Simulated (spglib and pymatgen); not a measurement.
Space group P2₁/c (No. 14); a = 5.3782 Å, b = 12.5683 Å, c = 5.5906 Å, α = 90.00°, β = 117.70°, γ = 90.00°

```
atom  site  symmetry       x       y       z
----  ----  --------  ------  ------  ------
Os      4e         1  0.6128  0.3549  0.3278
O       4e         1  0.2692  0.3780  0.1824
F       4e         1  0.7422  0.4784  0.2336
F       4e         1  0.7337  0.0861  0.1711
F       4e         1  0.4522  0.7104  0.0382
F       4e         1  0.0341  0.7936  0.0668
```

**Question.** Expand the sites to the full conventional cell.

**Answer.** 24 atoms, in fractional coordinates:

```csv
atom,x,y,z
Os,0.3872,0.6451,0.6722
Os,0.3872,0.8549,0.1722
Os,0.6128,0.1451,0.8278
Os,0.6128,0.3549,0.3278
O,0.2692,0.1220,0.6824
O,0.2692,0.3780,0.1824
O,0.7308,0.6220,0.8176
O,0.7308,0.8780,0.3176
F,0.2578,0.5216,0.7664
F,0.2578,0.9784,0.2664
F,0.7422,0.0216,0.7336
F,0.7422,0.4784,0.2336
F,0.2663,0.5861,0.3289
F,0.2663,0.9139,0.8289
F,0.7337,0.0861,0.1711
F,0.7337,0.4139,0.6711
F,0.4522,0.7104,0.0382
F,0.4522,0.7896,0.5382
F,0.5478,0.2104,0.4618
F,0.5478,0.2896,0.9618
F,0.0341,0.7064,0.5668
F,0.0341,0.7936,0.0668
F,0.9659,0.2064,0.9332
F,0.9659,0.2936,0.4332
```

Structure: Materials Project mp-561449, relaxed with DFT. By spglib and pymatgen, symprec 0.01 Å.
